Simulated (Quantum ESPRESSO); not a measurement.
The steps of a band-structure calculation for CoO (P1, 2 atoms in the cell) with Quantum ESPRESSO.

Level of theory: PBE, GBRV 1.5 ultrasoft (PBE) pseudopotentials (plane waves; Quantum ESPRESSO).

Step 1 (scf):

```fortran
&CONTROL
   calculation = 'scf',
   prefix = 'scf',
   outdir = './tmp/',
   pseudo_dir = './',
   tprnfor = .true.,
   tstress = .true.,
/
&SYSTEM
   ibrav = 0,
   celldm(1) = 5.4893171273,
   nat = 2,
   ntyp = 2,
   ecutwfc = 50,
   ecutrho = 400,
   occupations = 'smearing',
   smearing = 'methfessel-paxton',
   degauss = 0.0147,
   nspin = 2,
   starting_magnetization(2) = 0.176,
/
&ELECTRONS
   conv_thr = 1.0e-11,
   mixing_beta = 0.5,
/
ATOMIC_SPECIES
O     15.9990  o_pbe_v1.2.uspp.F.UPF
Co    58.9332  co_pbe_v1.2.uspp.F.UPF
ATOMIC_POSITIONS {angstrom}
O    -0.0007435549   -0.0385765308   -0.0538255679
Co    2.0547625549    2.0925955308    2.1078445679
K_POINTS {automatic}
6 6 6  0 0 0
CELL_PARAMETERS {alat}
   0.0000000000     0.7071067812     0.7071067812
   0.7071067812     0.0000000000     0.7071067812
   0.7071067812     0.7071067812     0.0000000000
```

Step 2 (bands):

```fortran
&CONTROL
   calculation = 'bands',
   prefix = 'scf',
   outdir = './tmp/',
   pseudo_dir = './',
   verbosity = 'high',
/
&SYSTEM
   ibrav = 0,
   celldm(1) = 5.4893171273,
   nat = 2,
   ntyp = 2,
   ecutwfc = 50,
   ecutrho = 400,
   occupations = 'smearing',
   smearing = 'methfessel-paxton',
   degauss = 0.0147,
   nbnd = 19,
   nspin = 2,
   starting_magnetization(2) = 0.176,
/
&ELECTRONS
   conv_thr = 1.0e-11,
   startingwfc = 'random',
   diago_thr_init = 1.0d-6,
   diagonalization = 'cg',
/
ATOMIC_SPECIES
O     15.9990  o_pbe_v1.2.uspp.F.UPF
Co    58.9332  co_pbe_v1.2.uspp.F.UPF
ATOMIC_POSITIONS {angstrom}
O    -0.0007435549   -0.0385765308   -0.0538255679
Co    2.0547625549    2.0925955308    2.1078445679
K_POINTS {crystal_b}
12
  0.00000000   0.00000000   0.00000000  15  ! G
  0.50000000   0.00000000   0.50000000   8  ! X
  0.50000000   0.25000000   0.75000000   5  ! W
  0.37500000   0.37500000   0.75000000  16  ! K
  0.00000000   0.00000000   0.00000000  13  ! G
  0.50000000   0.50000000   0.50000000   9  ! L
  0.62500000   0.25000000   0.62500000   5  ! U
  0.50000000   0.25000000   0.75000000  11  ! W
  0.50000000   0.50000000   0.50000000   9  ! L
  0.37500000   0.37500000   0.75000000   1  ! K
  0.62500000   0.25000000   0.62500000   5  ! U
  0.50000000   0.00000000   0.50000000   1  ! X
CELL_PARAMETERS {alat}
   0.0000000000     0.7071067812     0.7071067812
   0.7071067812     0.0000000000     0.7071067812
   0.7071067812     0.7071067812     0.0000000000
```

Step 3 (bands.x):

```fortran
&BANDS
   prefix = 'scf',
   outdir = './tmp/',
   filband = 'bands.dat',
   lsym = .false.,
/
```

Output of bands (abridged):

```
     Atomic positions and unit cell read from directory:
     ./tmp/scf.save/
     G-vector sticks info
     --------------------
     sticks:   dense  smooth     PW     G-vecs:    dense   smooth      PW
     Sum         835     421    127                15665     5601     965

     bravais-lattice index     =            0
     lattice parameter (alat)  =       5.4893  a.u.
     unit-cell volume          =     116.9607 (a.u.)^3
   [... lines left out ...]
     atomic species   magnetization
   [... lines left out ...]
     ./tmp/scf.save/charge-density

     Band Structure Calculation
     CG style diagonalization

     ethr =  1.00E-06,  avg # of iterations = 23.5

     End of band structure calculation

 ------ SPIN UP ------------

          k = 0.0000 0.0000 0.0000 (   725 PWs)   bands (ev):

   -80.9253 -44.1810 -44.1713 -44.1621  -5.3112  11.6161  11.7147  11.8256
    12.6817  12.7820  13.1718  13.3517  13.5112  17.5391  32.9430  34.7914
    34.8604  34.9273  39.4280

          k = 0.0000 0.0471 0.0000 (   717 PWs)   bands (ev):

   -80.9252 -44.1812 -44.1719 -44.1624  -5.2924  11.3888  11.7494  11.7762
    12.6829  12.7673  13.2132  13.3105  13.6994  17.6517  32.6426  34.6340
    34.6758  35.4198  38.6828

   [... 96 blocks of this kind left out ...]

 ------ SPIN DOWN ----------

          k = 0.0000 0.0000 0.0000 (   725 PWs)   bands (ev):

   -77.7697 -41.1369 -41.1328 -41.1298  -4.8500  12.5280  12.5736  12.6253
    14.7680  14.9930  15.0391  15.9491  16.1582  18.0695  32.8404  35.4242
    35.4792  35.5353  40.4023

          k = 0.0000 0.0471 0.0000 (   717 PWs)   bands (ev):

   -77.7696 -41.1371 -41.1334 -41.1302  -4.8308  12.3310  12.5853  12.5917
    14.7692  14.9914  15.0702  15.9904  16.2402  18.1869  32.6388  35.2630
    35.3105  35.9262  39.6327

   [... 96 blocks of this kind left out ...]
```

Output of bands.x (abridged):

```
     Reading xml data from directory:

     ./tmp/scf.save/

     G-vector sticks info
     --------------------
     sticks:   dense  smooth     PW     G-vecs:    dense   smooth      PW
     Sum         835     421    127                15665     5601     965

     Reading collected, re-writing distributed wavefunctions
     high-symmetry point:  0.0000 0.0000 0.0000   x coordinate   0.0000
     high-symmetry point:  0.0000 0.7071 0.0000   x coordinate   0.7071
     high-symmetry point:  0.3536 0.7071 0.0000   x coordinate   1.0607
     high-symmetry point:  0.5303 0.5303 0.0000   x coordinate   1.3107
     high-symmetry point:  0.0000 0.0000 0.0000   x coordinate   2.0607
     high-symmetry point:  0.3536 0.3536 0.3536   x coordinate   2.6730
     high-symmetry point:  0.1768 0.7071 0.1768   x coordinate   3.1060
     high-symmetry point:  0.3536 0.7071 0.0000   x coordinate   3.3560
     high-symmetry point:  0.3536 0.3536 0.3536   x coordinate   3.8560
     high-symmetry point:  0.5303 0.5303 0.0000   x coordinate   4.2891
     high-symmetry point:  0.1768 0.7071 0.1768   x coordinate   4.2891
     high-symmetry point:  0.0000 0.7071 0.0000   x coordinate   4.5391

     Plottable bands (eV) written to file bands.dat.gnu
     Bands written to file bands.dat

   JOB DONE.
```

The starting cell was generated: these elements placed on a structure prototype, without a prior relaxation; it need not be a known phase or ordering of this composition. Its atoms were displaced at random from the sites of space group no. 225. With one magnetic atom in the cell only a parallel order is possible.
